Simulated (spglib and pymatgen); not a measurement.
Space group Pnma (No. 62); a = 7.543 Å, b = 6.913 Å, c = 5.687 Å, α = β = γ = 90.00°

| atom | site | symmetry | x | y | z |
|---|---|---|---|---|---|
| Nd | 4c | .m. | 0.0306 | 0.2500 | 0.6461 |
| Si | 4c | .m. | 0.3741 | 0.2500 | 0.3515 |
| Pd | 8d | 1 | 0.1738 | 0.0525 | 0.0926 |

Task: How many optical modes are there at Γ, of which symmetry, and which show in IR and Raman spectra?

Result: Point group mmm, 16 atoms in the primitive cell, 48 modes. Γ = 7Ag + 5B1g + 7B2g + 5B3g + 5Au + 7B1u + 5B2u + 7B3u. Acoustic: B1u + B2u + B3u. IR active: 6B1u + 4B2u + 6B3u. Raman active: 7Ag + 5B1g + 7B2g + 5B3g. Silent: 5Au. (Labels as in phonopy's character tables, standard setting.)

Structure: Materials Project mp-1209845, relaxed with DFT. Worked out with spglib and pymatgen to 0.01 Å.
